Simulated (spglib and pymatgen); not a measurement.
Na2AlPCO7 in P2₁/m

Space group P2₁/m (No. 11); a = 5.172 Å, b = 6.404 Å, c = 8.887 Å, α = γ = 90.00°, β = 91.78°

| atom | site | symmetry | x | y | z |
|---|---|---|---|---|---|
| Na | 4f | 1 | 0.7631 | 0.0047 | 0.2277 |
| Al | 2e | m | 0.2174 | 0.7500 | 0.3500 |
| P | 2e | m | 0.2792 | 0.2500 | 0.4304 |
| C | 2e | m | 0.2721 | 0.7500 | 0.0834 |
| O | 2e | m | 0.6916 | 0.2500 | 0.0550 |
| O | 2e | m | 0.0451 | 0.7500 | 0.1456 |
| O | 2e | m | 0.4618 | 0.7500 | 0.1878 |
| O | 4f | 1 | 0.2154 | 0.0536 | 0.3359 |
| O | 2e | m | 0.1205 | 0.2500 | 0.5767 |
| O | 2e | m | 0.5749 | 0.2500 | 0.4752 |

Problem. Generate every atomic position in the conventional cell.

Solution. 24 atoms, in fractional coordinates:

| atom | x | y | z |
|---|---|---|---|
| Na | 0.2369 | 0.5047 | 0.7723 |
| Na | 0.2369 | 0.9953 | 0.7723 |
| Na | 0.7631 | 0.0047 | 0.2277 |
| Na | 0.7631 | 0.4953 | 0.2277 |
| Al | 0.2174 | 0.7500 | 0.3500 |
| Al | 0.7826 | 0.2500 | 0.6500 |
| P | 0.2792 | 0.2500 | 0.4304 |
| P | 0.7208 | 0.7500 | 0.5696 |
| C | 0.2721 | 0.7500 | 0.0833 |
| C | 0.7279 | 0.2500 | 0.9167 |
| O | 0.3084 | 0.7500 | 0.9450 |
| O | 0.6916 | 0.2500 | 0.0550 |
| O | 0.0451 | 0.7500 | 0.1456 |
| O | 0.9549 | 0.2500 | 0.8544 |
| O | 0.4618 | 0.7500 | 0.1878 |
| O | 0.5382 | 0.2500 | 0.8122 |
| O | 0.2154 | 0.0536 | 0.3359 |
| O | 0.2154 | 0.4464 | 0.3359 |
| O | 0.7846 | 0.5536 | 0.6641 |
| O | 0.7846 | 0.9464 | 0.6641 |
| O | 0.1205 | 0.2500 | 0.5767 |
| O | 0.8795 | 0.7500 | 0.4233 |
| O | 0.4251 | 0.7500 | 0.5248 |
| O | 0.5749 | 0.2500 | 0.4752 |

Coordinates from mp-768146 of the Materials Project (computed, not measured). Worked out with spglib and pymatgen to 0.01 Å.
